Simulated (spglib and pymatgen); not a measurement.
Space group P4/mbm (No. 127); a = b = 7.358 Å, c = 3.707 Å, α = β = γ = 90.00°

| atom | site | symmetry | x | y | z |
|---|---|---|---|---|---|
| Tm | 4h | m.2m | 0.1709 | 0.3291 | 0.5000 |
| In | 2a | 4/m.. | 0.0000 | 0.0000 | 0.0000 |
| Cu | 4g | m.2m | 0.3791 | 0.1209 | 0.0000 |

**Question.** Expand the sites to the full conventional cell.

**Answer.** 10 atoms, in fractional coordinates:

| atom | x | y | z |
|---|---|---|---|
| Tm | 0.1709 | 0.3291 | 0.5000 |
| Tm | 0.3291 | 0.8291 | 0.5000 |
| Tm | 0.6709 | 0.1709 | 0.5000 |
| Tm | 0.8291 | 0.6709 | 0.5000 |
| In | 0.0000 | 0.0000 | 0.0000 |
| In | 0.5000 | 0.5000 | 0.0000 |
| Cu | 0.1209 | 0.6209 | 0.0000 |
| Cu | 0.3791 | 0.1209 | 0.0000 |
| Cu | 0.6209 | 0.8791 | 0.0000 |
| Cu | 0.8791 | 0.3791 | 0.0000 |

Coordinates from mp-1078916 of the Materials Project (computed, not measured). By spglib and pymatgen, symprec 0.01 Å.
